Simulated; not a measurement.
Potential energy surface of H₂N (cation, charge +1), singlet (an excited state: the ground state is a triplet): symmetric bend, bond length relaxed. Scanned: H-N-H angle. Other coordinates (N-H bond length) were minimised at B3LYP/def2-TZVP. Each profile is relative to its own lowest point.

```json
[
 {"a / °": "173.20", "A": "66.4", "B": "103.1", "C": "103.4"},
 {"a / °": "162.24", "A": "64.9", "B": "89.9", "C": "91.1"},
 {"a / °": "154.17", "A": "61.1", "B": "74.6", "C": "76.6"},
 {"a / °": "149.89", "A": "57.3", "B": "65.2", "C": "67.7"},
 {"a / °": "140.29", "A": "43.9", "B": "43.2", "C": "46.4"},
 {"a / °": "131.04", "A": "26.6", "B": "23.5", "C": "26.9"},
 {"a / °": "123.26", "A": "13.4", "B": "10.4", "C": "13.3"},
 {"a / °": "117.62", "A": "6.0", "B": "3.9", "C": "5.9"},
 {"a / °": "108.60", "A": "0.0", "B": "0.0", "C": "0.0"},
 {"a / °": "99.30", "A": "2.9", "B": "6.2", "C": "2.9"},
 {"a / °": "90.18", "A": "16.1", "B": "24.0", "C": "16.3"},
 {"a / °": "83.13", "A": "34.2", "B": "46.4", "C": "34.5"},
 {"a / °": "75.89", "A": "60.2", "B": "77.6", "C": "60.8"},
 {"a / °": "66.86", "A": "104.0", "B": "128.3", "C": "104.8"},
 {"a / °": "60", "A": "145.7", "B": "175.4", "C": "146.8"}
]
```

Energies in kJ/mol.

Match the curves with the methods FIC NEVPT4(SD) on CASSCF(6,6)/aug-cc-pVDZ, frozen core run with an electronic-structure code; RHF/aug-cc-pVDZ; restricted PBE0/aug-cc-pVDZ.

A is NEVPT4(SD)/aug-cc-pVDZ; B is RHF/aug-cc-pVDZ; C is RKS-PBE0/aug-cc-pVDZ.

The scan ran from 180.0 to 60.0; beyond the range shown the relaxed coordinates jump or full CI changes its symmetry label.
